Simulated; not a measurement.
Species: AlF, charge 0, triplet. This triplet is an excited state, 3.3 eV above the singlet at CCSD(T)/cc-pV(5+d)Z. AlF (SMILES [F][Al], triplet).
B3LYP-D3(BJ)/def2-TZVP minimum from the program:
```
Al
F 1 1.6659
```
Charge 0, spin multiplicity 3.

Hartree-Fock and MP2 correlation energies in hartree. Radicals and triplets start from unrestricted determinants; spin-orbit coupling is neglected. Correlated methods leave the cores frozen. No relativity. The spin of AlF ([F][Al], triplet) was assumed, and the state is the lowest solution found for it.

```csv
basis,X,E(HF),"E(corr, MP2)"
cc-pV(T+d)Z,3,-341.38567,-0.28502
cc-pV(Q+d)Z,4,-341.39933,-0.31154
cc-pV(5+d)Z,5,-341.40202,withheld
```

Fit E(corr) = E∞ + A/X³ to X = 3 and 4, predict X = 5, and compare with the run.

A = (-0.28502 - (-0.31154))/(1/27 - 1/64) = 1.2386; E∞ = -0.31154 - A/64 = -0.33089; at X = 5, E∞ + A/125 = -0.32098. The run gave -0.32302, 2.04 mEh below the prediction. The same form on X = 4 and 5 gives E∞ = -0.33506, 4.17 mEh below the first estimate.
